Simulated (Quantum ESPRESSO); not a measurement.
## Cs2KTlCl6: field gradients at the nuclei

```
CELL_PARAMETERS angstrom
      0.00000     5.64544     5.64544
      5.64544     0.00000     5.64544
      5.64544     5.64544     0.00000
ATOMIC_POSITIONS crystal
  K  0.50000 0.50000 0.50000
  Cs 0.75000 0.75000 0.75000
  Cs 0.25000 0.25000 0.25000
  Tl 0.00000 0.00000 0.00000
  Cl 0.76754 0.23246 0.23246
  Cl 0.23246 0.76754 0.76754
  Cl 0.23246 0.76754 0.23246
  Cl 0.76754 0.23246 0.76754
  Cl 0.23246 0.23246 0.76754
  Cl 0.76754 0.76754 0.23246
```
Geometry: a computed entry of the Materials Project; it was not checked against measured cells. It is Cs2KTlCl6 in Fm-3m; whether this form has been observed was not checked. Stability against distortions was not tested.

Convention: |Vzz| is the largest principal value, η_Q = (Vxx − Vyy)/Vzz, |C_Q| = |eQVzz/h|. Cores are frozen. Against all-electron runs on small test molecules, this scheme's |Vzz| missed by −3 to −9 % on Cl. The structure is static (0 K, no zero-point motion).

Quadrupole moments taken as inputs (sizes, barn, from the tables of PySCF and pymatgen): ³⁹K 0.0585, ¹³³Cs 0.00343, ³⁵Cl 0.0817.

Q: What do the calculations give at each independent site (field gradients by the PAW reconstruction of the field gradient on a scalar-relativistic PBE ground state (a modified build of Quantum ESPRESSO, JTH datasets), 25 Ha, k-mesh 4×4×4 through Γ)?

A: 
```tsv
site	site symmetry	Vzz (a.u.)	η_Q	∣C_Q∣ (MHz)
K (atom 1)	m-3m	0	–	0 (³⁹K)
Cs (atoms 2, 3)	-43m	0	–	0 (¹³³Cs)
Tl (atom 4)	m-3m	0	–	–
Cl (atoms 5, 6, 7, 8, 9, 10)	4mm	1.380	0.00	26.5 (³⁵Cl)
```
